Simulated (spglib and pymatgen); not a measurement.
```cif
data_Cr16Cu8Te32
_chemical_formula_sum 'Cr16 Cu8 Te32'
_space_group_name_H-M_alt 'Fd-3m :1'
_space_group_IT_number 227
_space_group_name_Hall 'F 4d 2 3 -1d'
_cell_length_a 11.19878
_cell_length_b 11.19878
_cell_length_c 11.19878
_cell_angle_alpha 90.000
_cell_angle_beta 90.000
_cell_angle_gamma 90.000
loop_
_atom_site_label
_atom_site_type_symbol
_atom_site_symmetry_multiplicity
_atom_site_Wyckoff_symbol
_atom_site_fract_x
_atom_site_fract_y
_atom_site_fract_z
_atom_site_occupancy
Cr1 Cr 16 d 0.62500 0.62500 0.62500 1
Cu1 Cu 8 a 0.00000 0.00000 0.00000 1
Te1 Te 32 e 0.38131 0.38131 0.38131 1
```

Q: List the strongest reflections for Co Kα radiation (λ = 1.79026 Å).

A: Simulated powder pattern, Co Kα, λ = 1.79026 Å (kinematic, ideal powder, no thermal factors, no anomalous dispersion; the 30 strongest lines at most, above 1 %, up to 2θ = 90°):

| 2θ (°) | d (Å) | I/Imax (%) | hkl |
|---|---|---|---|
| 15.92 | 6.466 | 4.7 | (111) |
| 26.13 | 3.959 | 8.7 | (220) |
| 30.75 | 3.377 | 20 | (311) |
| 32.15 | 3.233 | 93 | (222) |
| 37.29 | 2.800 | 91 | (400) |
| 40.78 | 2.569 | 1.9 | (331) |
| 46.11 | 2.286 | 3.2 | (422) |
| 49.08 | 2.155 | 18 | (511)+(333) |
| 53.76 | 1.980 | 100 | (440) |
| 60.73 | 1.771 | 1.1 | (620) |
| 63.22 | 1.708 | 2.4 | (533) |
| 64.04 | 1.688 | 39 | (622) |
| 67.25 | 1.616 | 21 | (444) |
| 69.62 | 1.568 | 3.0 | (551)+(711) |
| 73.47 | 1.496 | 2.2 | (642) |
| 75.75 | 1.458 | 4.6 | (553)+(731) |
| 79.50 | 1.400 | 15 | (800) |
| 81.73 | 1.368 | 2.1 | (733) |
| 85.41 | 1.320 | 1.2 | (822)+(660) |
| 87.61 | 1.293 | 4.1 | (555)+(751) |
| 88.35 | 1.285 | 17 | (662) |

Structure: Materials Project mp-22625, relaxed with DFT. Analysis: spglib and pymatgen, 0.01 Å.
